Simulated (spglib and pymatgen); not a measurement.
Space group Pnma (No. 62); a = 9.7730 Å, b = 7.5929 Å, c = 13.3355 Å, α = β = γ = 90.00°

| atom | site | symmetry | x | y | z |
|---|---|---|---|---|---|
| Rb | 4c | .m. | 0.1244 | 0.2500 | 0.0838 |
| Rb | 4c | .m. | 0.0173 | 0.7500 | 0.3273 |
| Co | 4c | .m. | 0.2264 | 0.2500 | 0.4238 |
| Br | 8d | 1 | 0.1788 | 0.0054 | 0.8462 |
| Br | 4c | .m. | 0.4828 | 0.2500 | 0.0903 |
| Br | 4c | .m. | 0.1842 | 0.7500 | 0.0912 |

### Question
List all atoms of the conventional cell.

### Answer
28 atoms, in fractional coordinates:

```json
[
 {"atom": "Rb", "x": "0.1244", "y": "0.2500", "z": "0.0838"},
 {"atom": "Rb", "x": "0.3756", "y": "0.7500", "z": "0.5838"},
 {"atom": "Rb", "x": "0.6244", "y": "0.2500", "z": "0.4162"},
 {"atom": "Rb", "x": "0.8756", "y": "0.7500", "z": "0.9162"},
 {"atom": "Rb", "x": "0.0173", "y": "0.7500", "z": "0.3273"},
 {"atom": "Rb", "x": "0.4827", "y": "0.2500", "z": "0.8273"},
 {"atom": "Rb", "x": "0.5173", "y": "0.7500", "z": "0.1727"},
 {"atom": "Rb", "x": "0.9827", "y": "0.2500", "z": "0.6727"},
 {"atom": "Co", "x": "0.2264", "y": "0.2500", "z": "0.4238"},
 {"atom": "Co", "x": "0.2736", "y": "0.7500", "z": "0.9238"},
 {"atom": "Co", "x": "0.7264", "y": "0.2500", "z": "0.0762"},
 {"atom": "Co", "x": "0.7736", "y": "0.7500", "z": "0.5762"},
 {"atom": "Br", "x": "0.1788", "y": "0.0054", "z": "0.8462"},
 {"atom": "Br", "x": "0.1788", "y": "0.4946", "z": "0.8462"},
 {"atom": "Br", "x": "0.3212", "y": "0.5054", "z": "0.3462"},
 {"atom": "Br", "x": "0.3212", "y": "0.9946", "z": "0.3462"},
 {"atom": "Br", "x": "0.6788", "y": "0.0054", "z": "0.6538"},
 {"atom": "Br", "x": "0.6788", "y": "0.4946", "z": "0.6538"},
 {"atom": "Br", "x": "0.8212", "y": "0.5054", "z": "0.1538"},
 {"atom": "Br", "x": "0.8212", "y": "0.9946", "z": "0.1538"},
 {"atom": "Br", "x": "0.0172", "y": "0.7500", "z": "0.5903"},
 {"atom": "Br", "x": "0.4828", "y": "0.2500", "z": "0.0903"},
 {"atom": "Br", "x": "0.5172", "y": "0.7500", "z": "0.9097"},
 {"atom": "Br", "x": "0.9828", "y": "0.2500", "z": "0.4097"},
 {"atom": "Br", "x": "0.1842", "y": "0.7500", "z": "0.0912"},
 {"atom": "Br", "x": "0.3158", "y": "0.2500", "z": "0.5912"},
 {"atom": "Br", "x": "0.6842", "y": "0.7500", "z": "0.4088"},
 {"atom": "Br", "x": "0.8158", "y": "0.2500", "z": "0.9088"}
]
```

The structure is the DFT-relaxed one (GGA, GGA+U or r2SCAN) of Materials Project entry mp-23366. Analysis: spglib and pymatgen, 0.01 Å.
